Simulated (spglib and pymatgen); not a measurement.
## Ce2HfSe5 structure problem

Space group Pnma (No. 62); a = 12.068 Å, b = 8.418 Å, c = 7.734 Å, α = β = γ = 90.00°

```
atom  site  symmetry       x       y       z
----  ----  --------  ------  ------  ------
Ce      8d         1  0.1744  0.0007  0.0454
Hf      4c       .m.  0.4922  0.2500  0.0739
Se      4c       .m.  0.2064  0.2500  0.3314
Se      4c       .m.  0.4942  0.2500  0.4435
Se      4c       .m.  0.1865  0.7500  0.3526
Se      8d         1  0.0789  0.0360  0.6716
```

Primitive lattice vectors (Å):
```
12.0685   0.0000   0.0000
 0.0000   8.4184   0.0000
 0.0000   0.0000   7.7340
```

Question: Compute the reciprocal basis b1, b2, b3 (a_i·b_j = 2π δ_ij).

Answer: rows in 1/Å:
```
0.5206  0.0000  0.0000
0.0000  0.7464  0.0000
0.0000  0.0000  0.8124
```

Zone volume 0.3157 Å⁻³.

Question: Reduce the Γ-centred 2×4×4 Monkhorst–Pack mesh by symmetry and time reversal: how many points are left?

Answer: 18 of 32.

Structure: Materials Project mp-1006367, relaxed with DFT. Analysis: spglib and pymatgen, 0.01 Å.
